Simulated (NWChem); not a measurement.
|  | SMILES | formula | geometry optimised at |
|---|---|---|---|
| A | O=C[C@H](F)[SiH3] | C2H5FOSi | PBE0/def2-SVP |
| B | [NH2][Ga]([F])[F] | GaNH2F2 | PBE0/def2-SVP |
| C | O([Si]O)C | CH4O2Si, singlet | PBE0/def2-SVP |
| D | F/C=C(/[SiH3])Cl | C2H4ClFSi | PBE0/def2-SVP |

Question: Rank by dipole moment, lowest first, as NWChem gives it at revPBE/6-31G*. Flexible species stand in one conformer each, which need not be the lowest.

Answer: A (1.21 D), D (1.78 D), C (2.21 D), B (3.20 D)
